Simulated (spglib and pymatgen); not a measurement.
Simulated powder pattern, Cu Kα, λ = 1.54184 Å (kinematic, ideal powder, no thermal factors, no anomalous dispersion; the 14 strongest lines at most, above 1 %, up to 2θ = 90°):

| 2θ (°) | I/Imax (%) |
|---|---|
| 22.44 | 28 |
| 23.64 | 100 |
| 29.53 | 29 |
| 37.41 | 42 |
| 40.13 | 25 |
| 42.25 | 15 |
| 48.36 | 14 |
| 48.98 | 27 |
| 55.45 | 9.2 |
| 59.68 | 15 |
| 62.51 | 6.3 |
| 64.07 | 8.3 |
| 74.05 | 11 |
| 78.36 | 6.4 |

### Question
To which candidate does the pattern belong?
(A) CdS, F-43m (No. 216), a = b = c = 5.8859 Å, α = β = γ = 90.00°
(B) Li3Cd, I4/mmm (No. 139), a = b = 4.2779 Å, c = 7.9228 Å, α = β = γ = 90.00°
(C) LiC, Immm (No. 71), a = 3.5915 Å, b = 4.8020 Å, c = 5.3308 Å, α = β = γ = 90.00°
(D) LiCd3, P6₃/mmc (No. 194), a = b = 6.1101 Å, c = 4.8492 Å, α = β = 90.00°, γ = 120.00°

### Answer
B, Li3Cd, I4/mmm (No. 139), a = b = 4.2779 Å, c = 7.9228 Å, α = β = γ = 90.00°

Other candidates: LiCd3, DFT-relaxed, Materials Project mp-865612; CdS, DFT-relaxed, Materials Project mp-2469; LiC, DFT-relaxed, Materials Project mp-1378.

Structure: Materials Project mp-975904, relaxed with DFT. By spglib and pymatgen, symprec 0.01 Å.
